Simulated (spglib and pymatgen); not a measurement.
```cif
data_Cu4S4Tl2
_chemical_formula_sum 'Tl2 Cu4 S4'
_space_group_name_H-M_alt 'I4/mmm'
_space_group_IT_number 139
_space_group_name_Hall '-I 4 2'
_cell_length_a 3.75982
_cell_length_b 3.75982
_cell_length_c 13.55523
_cell_angle_alpha 90.000
_cell_angle_beta 90.000
_cell_angle_gamma 90.000
loop_
_atom_site_label
_atom_site_type_symbol
_atom_site_symmetry_multiplicity
_atom_site_Wyckoff_symbol
_atom_site_fract_x
_atom_site_fract_y
_atom_site_fract_z
_atom_site_occupancy
Tl1 Tl 2 a 0.00000 0.00000 0.00000 1
Cu1 Cu 4 d 0.00000 0.50000 0.25000 1
S1 S 4 e 0.00000 0.00000 0.35201 1
```

Problem. Which lines does a powder of this crystal give with Fe Kα radiation (λ = 1.93735 Å)?

Solution. Simulated powder pattern, Fe Kα, λ = 1.93735 Å (kinematic, ideal powder, no thermal factors, no anomalous dispersion; the 30 strongest lines at most, above 1 %, up to 2θ = 90°):

| 2θ (°) | d (Å) | I/Imax (%) | hkl |
|---|---|---|---|
| 16.43 | 6.778 | 3.7 | (002) |
| 31.02 | 3.623 | 65 | (101) |
| 33.22 | 3.389 | 44 | (004) |
| 39.17 | 2.890 | 100 | (103) |
| 42.74 | 2.659 | 9.4 | (110) |
| 46.08 | 2.475 | 95 | (112) |
| 50.78 | 2.259 | 2.3 | (006) |
| 52.27 | 2.199 | 28 | (105) |
| 62.03 | 1.880 | 32 | (200) |
| 68.48 | 1.722 | 51 | (116)+(107) |
| 69.74 | 1.694 | 9.4 | (008) |
| 70.97 | 1.669 | 15 | (211) |
| 72.21 | 1.644 | 21 | (204) |
| 75.86 | 1.576 | 31 | (213) |
| 84.19 | 1.445 | 2.7 | (206) |
| 85.36 | 1.429 | 17 | (215)+(118) |
| 87.71 | 1.398 | 9.3 | (109) |

The structure is the DFT-relaxed one (GGA, GGA+U or r2SCAN) of Materials Project entry mp-8676. Worked out with spglib and pymatgen to 0.01 Å.
